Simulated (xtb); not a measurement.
xtb input (GFN2-xTB):

```bash
xtb mol.xyz --gfn 2 --sp --chrg 0 --uhf 0
```
mol.xyz:
```
6

Si    -1.06488950    -0.03008857     0.17411928
Si     1.06488950     0.03008857    -0.17411928
H     -1.88454236     1.15411193    -0.15952218
H     -1.79365722    -1.30036191    -0.02782494
H      1.88454236    -1.15411193     0.15952218
H      1.79365722     1.30036191     0.02782494
```

Output:

```
           -------------------------------------------------
          |                Calculation Setup                |
           -------------------------------------------------

           -------------------------------------------------
          |                 G F N 2 - x T B                 |
           -------------------------------------------------

        Reference                      10.1021/acs.jctc.8b01176
      * Hamiltonian:
        H0-scaling (s, p, d)           1.850000    2.230000    2.230000
        zeta-weighting                 0.500000
      * Dispersion:
        s8                             2.700000
        a1                             0.520000
        a2                             5.000000
        s9                             5.000000
      * Repulsion:
        kExp                           1.500000    1.000000
        rExp                           1.000000
      * Coulomb:
        alpha                          2.000000
        third order                    shell-resolved
        anisotropic                    true
        a3                             3.000000
        a5                             4.000000
        cn-shift                       1.200000
        cn-exp                         4.000000
        max-rad                        5.000000

          ...................................................
          :                      SETUP                      :
          :.................................................:
          :  # basis functions                  24          :
          :  # atomic orbitals                  22          :
          :  # shells                           10          :
          :  # electrons                        12          :
          :  max. iterations                   250          :
          :  Hamiltonian                  GFN2-xTB          :
          :  restarted?                      false          :
          :  GBSA solvation                  false          :
          :  PC potential                    false          :
          :  electronic temp.          300.0000000     K    :
          :  accuracy                    1.0000000          :
          :  -> integral cutoff          0.2500000E+02      :
          :  -> integral neglect         0.1000000E-07      :
          :  -> SCF convergence          0.1000000E-05 Eh   :
          :  -> wf. convergence          0.1000000E-03 e    :
          :  Broyden damping             0.4000000          :
          :  net charge                          0          :
          :  unpaired electrons                  0          :
          ...................................................

 iter      E             dE          RMSdq      gap      omega  full diag
   1     -5.4385573 -0.543856E+01  0.569E+00    1.51       0.0  T
   2     -5.4656250 -0.270677E-01  0.374E+00    1.48       1.0  T
   3     -5.4664629 -0.837911E-03  0.198E+00    1.47       1.0  T
   4     -5.4665841 -0.121241E-03  0.248E-01    1.48       1.0  T
   5     -5.4665871 -0.302001E-05  0.564E-02    1.48       1.0  T
   6     -5.4665873 -0.219818E-06  0.282E-02    1.48       1.4  T
   7     -5.4665874 -0.724475E-08  0.290E-03    1.48      14.1  T
   8     -5.4665874 -0.472639E-08  0.946E-04    1.48      43.2  T
   9     -5.4665874 -0.465077E-10  0.122E-04    1.48     334.8  T

   *** convergence criteria satisfied after 9 iterations ***

         #    Occupation            Energy/Eh            Energy/eV
      -------------------------------------------------------------
         1        2.0000           -0.7206991             -19.6112
         2        2.0000           -0.5897586             -16.0481
         3        2.0000           -0.4211029             -11.4588
         4        2.0000           -0.4140541             -11.2670
         5        2.0000           -0.3766742             -10.2498
         6        2.0000           -0.2926468              -7.9633 (HOMO)
         7                         -0.2382385              -6.4828 (LUMO)
         8                         -0.1918228              -5.2198
         9                         -0.1730041              -4.7077
        10                         -0.1452825              -3.9533
        11                         -0.1353043              -3.6818
       ...                                ...                  ...
        22                          1.2237701              33.3005
      -------------------------------------------------------------
                  HL-Gap            0.0544082 Eh            1.4805 eV
             Fermi-level           -0.2654426 Eh           -7.2231 eV

 SCC (total)                   0 d,  0 h,  0 min,  0.005 sec
 SCC setup                      ...        0 min,  0.000 sec (  2.835%)
 Dispersion                     ...        0 min,  0.000 sec (  3.251%)
 classical contributions        ...        0 min,  0.000 sec (  0.623%)
 integral evaluation            ...        0 min,  0.001 sec ( 14.576%)
 iterations                     ...        0 min,  0.003 sec ( 52.005%)
 molecular gradient             ...        0 min,  0.001 sec ( 22.046%)
 printout                       ...        0 min,  0.000 sec (  4.228%)

         :::::::::::::::::::::::::::::::::::::::::::::::::::::
         ::                     SUMMARY                     ::
         :::::::::::::::::::::::::::::::::::::::::::::::::::::
         :: total energy              -5.411825400300 Eh    ::
         :: gradient norm              0.028714005881 Eh/a0 ::
         :: HOMO-LUMO gap              1.480523796809 eV    ::
         ::.................................................::
         :: SCC energy                -5.466586937598 Eh    ::
         :: -> isotropic ES            0.007844419288 Eh    ::
         :: -> anisotropic ES         -0.000112206955 Eh    ::
         :: -> anisotropic XC          0.004309839113 Eh    ::
         :: -> dispersion             -0.003595678839 Eh    ::
         :: repulsion energy           0.054761537297 Eh    ::
         :: add. restraining           0.000000000000 Eh    ::
         :: total charge              -0.000000000000 e     ::
         :::::::::::::::::::::::::::::::::::::::::::::::::::::

           -------------------------------------------------
          |                Property Printout                |
           -------------------------------------------------

    * Orbital Energies and Occupations

         #    Occupation            Energy/Eh            Energy/eV
      -------------------------------------------------------------
         1        2.0000           -0.7206991             -19.6112
         2        2.0000           -0.5897586             -16.0481
         3        2.0000           -0.4211029             -11.4588
         4        2.0000           -0.4140541             -11.2670
         5        2.0000           -0.3766742             -10.2498
         6        2.0000           -0.2926468              -7.9633 (HOMO)
         7                         -0.2382385              -6.4828 (LUMO)
         8                         -0.1918228              -5.2198
         9                         -0.1730041              -4.7077
        10                         -0.1452825              -3.9533
        11                         -0.1353043              -3.6818
        12                         -0.1140608              -3.1038
        13                         -0.0770684              -2.0971
        14                         -0.0567626              -1.5446
        15                         -0.0407653              -1.1093
        16                         -0.0064937              -0.1767
        17                          0.0555789               1.5124
       ...                                ...                  ...
Note: The following floating-point exceptions are signalling: IEEE_UNDERFLOW_FLAG IEEE_DENORMAL
normal termination of xtb
        22                          1.2237701              33.3005
      -------------------------------------------------------------
                  HL-Gap            0.0544082 Eh            1.4805 eV
             Fermi-level           -0.2654426 Eh           -7.2231 eV

     #   Z          covCN         q      C6AA      α(0)
     1  14 Si       2.799     0.223   186.978    30.019
     2  14 Si       2.799     0.223   186.978    30.019
     3   1 H        0.914    -0.111     5.985     3.827
     4   1 H        0.914    -0.111     5.985     3.827
     5   1 H        0.914    -0.111     5.985     3.827
     6   1 H        0.914    -0.111     5.985     3.827

 Mol. C6AA /au·bohr⁶  :       1356.443216
 Mol. C8AA /au·bohr⁸  :      69731.019909
 Mol. α(0) /au        :         75.344037

Wiberg/Mayer (AO) data.
largest (>0.10) Wiberg bond orders for each atom

 ---------------------------------------------------------------------------
     #   Z sym  total        # sym  WBO       # sym  WBO       # sym  WBO
 ---------------------------------------------------------------------------
     1  14 Si   3.651 --     2 Si   1.768     4 H    0.885     3 H    0.885
     2  14 Si   3.651 --     1 Si   1.768     6 H    0.885     5 H    0.885
     3   1 H    0.988 --     1 Si   0.885
     4   1 H    0.988 --     1 Si   0.885
     5   1 H    0.988 --     2 Si   0.885
     6   1 H    0.988 --     2 Si   0.885
 ---------------------------------------------------------------------------

Topologies differ in total number of bonds
Writing topology from bond orders to xtbtopo.mol

molecular dipole:
                 x           y           z       tot (Debye)
 q only:        0.000       0.000      -0.000
   full:        0.000       0.000      -0.000       0.000
molecular quadrupole (traceless):
                xx          xy          yy          xz          yz          zz
 q only:       -2.394      -0.111      -0.627      -0.861       0.164       3.021
  q+dip:        0.493       0.040      -0.025       0.389      -0.009      -0.468
   full:       -0.990      -0.033       0.383       0.325       0.024       0.607

           -------------------------------------------------
          | TOTAL ENERGY               -5.411825400300 Eh   |
          | GRADIENT NORM               0.028714005881 Eh/α |
          | HOMO-LUMO GAP               1.480523796809 eV   |
           -------------------------------------------------

------------------------------------------------------------------------
------------------------------------------------------------------------
 total:
 SCF:
```
